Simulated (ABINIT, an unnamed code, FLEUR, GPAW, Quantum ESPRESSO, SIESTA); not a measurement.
## One structure in several programs: BeO (P6_3mc, 8 atoms in the cell)

Self-consistent single point.

```xyz
8
Lattice="2.7173 0.0000 0.0000 -1.3587 2.3533 0.0000 0.0000 0.0000 8.8958" Properties=species:S:1:pos:R:3 pbc="T T T"
Be     0.0000     0.0000     0.0000
Be     0.0000     0.0000     4.4479
Be     1.3587     0.7844     6.6734
Be     0.0000     1.5688     2.2255
O      0.0000     0.0000     7.2248
O      0.0000     0.0000     2.7769
O      1.3587     0.7844     5.0109
O      0.0000     1.5688     0.5630
```

Shared settings, as the unnamed code writes them: kpoints.mp_grid.grid = 8 8 2; scf.occupations.method = gaussian; scf.occupations.width = 0.2 eV. Potentials and cutoffs stand in the table.

```csv
code,model,pressure (GPa),largest force (eV/Å),gap on the mesh (eV),cutoff
Quantum ESPRESSO,"PBE, GBRV 1.5 ultrasoft (PBE) pseudopotentials",-2.61,0.216,7.295,40 Ry
unnamed code,"PBE, default PAW files",-3.85,0.218,7.257,420 eV
FLEUR,"PBE, all-electron FLAPW (FLEUR), scalar-relativistic valence",–,0.225,7.337,Kmax 4.1 1/bohr
SIESTA,"GGA PBE, numerical atomic orbitals DZP, PseudoDojo PBE standard norm-conserving potentials (rewritten from UPF to PSML)",-6.80,0.234,7.219,grid 350 Ry
GPAW,"PBE, GPAW PAW datasets PBE (gpaw-data 1.0.1)",–,0.219,7.252,950 eV
ABINIT,"PBE, norm-conserving pseudopotentials (PseudoDojo nc-sr-05 PBE standard)",-3.34,0.217,7.312,44 Ha
```

Size of the force on each atom (eV/Å): Sizes of forces hide their directions.

```csv
code,Be1,Be2,Be3,Be4,O5,O6,O7,O8
Quantum ESPRESSO,0.150,0.150,0.049,0.049,0.115,0.115,0.216,0.216
unnamed code,0.154,0.154,0.047,0.047,0.110,0.110,0.218,0.218
FLEUR,0.156,0.156,0.048,0.048,0.115,0.115,0.225,0.225
SIESTA,0.097,0.097,0.061,0.061,0.174,0.174,0.234,0.234
GPAW,0.148,0.148,0.046,0.046,0.115,0.115,0.219,0.219
ABINIT,0.153,0.153,0.048,0.048,0.112,0.112,0.217,0.217
```

A dash marks a value that a program does not give, or that is left out as unsure.

Gaps are read on the mesh.

The spread over the programs that give each value: pressure within 4.19 GPa; largest force within 0.018 eV/Å; gap on the mesh within 0.118 eV.

SIESTA uses small atom-centred bases, whose incompleteness enters pressures, forces and empty levels differently from a plane-wave cutoff. FLEUR treats all electrons, but the usual bases taken here (sphere radii, linearisation, local orbitals, empty states) were not tested for convergence, so the values are no reference for the others. The unnamed code's pressure is given at a fixed set of plane waves, as the other plane-wave codes print theirs; with its correction for the finite basis it is -3.00 GPa (the shift of 0.86 GPa shows how far the cutoff is from converged). The pressure of GPAW is left out: its cutoff lies under the one at which its stress was checked. In the pressure, SIESTA (by 3.46) lies more than 1 GPa from the median of the plane-wave programs.

On the base mesh (14 14 4) the same programs gave: the unnamed code pressure -3.85 GPa, gap on the mesh 7.257 eV; Quantum ESPRESSO pressure -2.61 GPa, gap on the mesh 7.295 eV; ABINIT pressure -3.34 GPa, gap on the mesh 7.312 eV; FLEUR gap on the mesh 7.337 eV; SIESTA pressure -6.80 GPa, gap on the mesh 7.219 eV.

The starting cell was generated: these elements placed on a structure prototype, without a prior relaxation; it need not be a known phase or ordering of this composition. Its lattice was rescaled by a random factor within 2.5 % of one.

Keys are those of the unnamed code.
